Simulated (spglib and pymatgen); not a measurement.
**Zr$_{5}$SiSb$_{3}$ structure problem**

This cell was written in a non-standard basis with a shifted origin.

```cif
data_Sb6Si2Zr10
_chemical_formula_sum 'Sb6 Si2 Zr10'
_space_group_name_H-M_alt 'P 1'
_space_group_IT_number 1
_cell_length_a 8.63748
_cell_length_b 16.06291
_cell_length_c 5.84798
_cell_angle_alpha 111.350
_cell_angle_beta 90.000
_cell_angle_gamma 143.764
loop_
_space_group_symop_operation_xyz
  'x, y, z'
loop_
_atom_site_label
_atom_site_type_symbol
_atom_site_fract_x
_atom_site_fract_y
_atom_site_fract_z
_atom_site_occupancy
Sb1 Sb 0.40904 0.78205 0.00941 1
Sb2 Sb 0.01399 0.78205 0.50941 1
Sb3 Sb 0.40904 0.17710 0.40446 1
Sb4 Sb 0.59419 0.57215 0.79951 1
Sb5 Sb 0.19914 0.17710 0.90446 1
Sb6 Sb 0.19914 0.57215 0.29951 1
Si1 Si 0.80409 0.17710 0.15446 1
Si2 Si 0.80409 0.17710 0.65446 1
Zr1 Zr 0.06379 0.43680 0.66416 1
Zr2 Zr 0.54439 0.17710 0.90446 1
Zr3 Zr 0.06379 0.17710 0.40446 1
Zr4 Zr 0.80409 0.84377 0.32113 1
Zr5 Zr 0.28469 0.91740 0.14476 1
Zr6 Zr 0.80409 0.51043 0.98780 1
Zr7 Zr 0.80409 0.84377 0.82113 1
Zr8 Zr 0.80409 0.51043 0.48780 1
Zr9 Zr 0.32349 0.43680 0.16416 1
Zr10 Zr 0.54439 0.91740 0.64476 1
```

Task: Determine the space group and list the independent atoms.

Result: Hexagonal, point group 6/mmm, Pearson symbol hP18; the primitive cell holds 18 atoms. Sites, in one of the equivalent choices of origin:

Space group P6₃/mcm (No. 193); a = b = 8.6375 Å, c = 5.8480 Å, α = β = 90.00°, γ = 120.00°

```csv
atom,site,symmetry,x,y,z
Zr,6g,m2m,0.2597,0.2597,0.7500
Zr,4d,3.2,0.3333,0.6667,0.0000
Si,2b,-3.m,0.0000,0.0000,0.0000
Sb,6g,m2m,0.3951,0.3951,0.2500
```

Coordinates from mp-542816 of the Materials Project (computed, not measured). (spglib and pymatgen; tolerance 0.01 Å.)
